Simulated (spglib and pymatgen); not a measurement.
Consider the following.

```xyz
9
Lattice="7.5719 0.0000 0.0000 -3.7860 6.5575 0.0000 0.0000 0.0000 3.8725" Properties=species:S:1:pos:R:3 pbc="T T T"
Nd     1.5758     2.7293     1.9362
Nd    -2.2102     3.8281     1.9362
Nd     4.4203     0.0000     1.9362
In     2.8519     4.9397     0.0000
In    -0.9340     1.6178     0.0000
In     1.8681     0.0000     0.0000
Ni     0.0000     0.0000     1.9362
Ni     3.7860     2.1858     0.0000
Ni     0.0000     4.3716     0.0000
```

Question: Find the space group, the conventional cell and the occupied Wyckoff positions.

Answer: Hexagonal, point group -6m2, Pearson symbol hP9; the primitive cell holds 9 atoms. Sites, in one of the equivalent choices of origin:

Space group P-62m (No. 189); a = 7.572 Å, b = 7.572 Å, c = 3.872 Å, α = 90.00°, β = 90.00°, γ = 120.00°

```json
[
 {"atom": "Nd", "site": "3g", "symmetry": "m2m", "x": "0.4162", "y": "0.4162", "z": "0.5000"},
 {"atom": "In", "site": "3f", "symmetry": "m2m", "x": "0.0000", "y": "0.2467", "z": "0.0000"},
 {"atom": "Ni", "site": "1b", "symmetry": "-62m", "x": "0.0000", "y": "0.0000", "z": "0.5000"},
 {"atom": "Ni", "site": "2c", "symmetry": "-6..", "x": "0.3333", "y": "0.6667", "z": "0.0000"}
]
```

The structure is the DFT-relaxed one (GGA, GGA+U or r2SCAN) of Materials Project entry mp-1078673. Analysis: spglib and pymatgen, 0.01 Å.
